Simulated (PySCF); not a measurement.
Gas-phase reaction: CH3SiH3 + CH2 ⇌ ethylsilane

Energies from PySCF (xtb for GFN2), thermal terms from the rigid-rotor harmonic-oscillator model, ideal gas at 1 bar. † marks an energy on the PBE0/def2-TZVP geometry and frequencies; other levels use their own. MP2 freezes the core. 6-31G* has spherical d functions here. Open shells (unrestricted): CH2 (multiplicity 3); the rest are closed-shell singlets. GFN2 has no spin-polarisation term. MP2 isn't extrapolated to the basis-set limit.

HF/6-31G* gives ΔH°(298 K) = -260 kJ.

**Question.** What do HF/def2-TZVP†, GFN2-xTB, MP2/def2-SVP† give?

**Answer.** HF/def2-TZVP†: -253 kJ; GFN2-xTB: -561 kJ; MP2/def2-SVP†: -394 kJ. For scale, ΔH°(298 K) is -260 kJ at this level, -402 kJ at ωB97M-V/def2-TZVP†, and runs from -561 to -253 kJ over the 20 levels computed († marks an energy on the PBE0/def2-TZVP geometry).
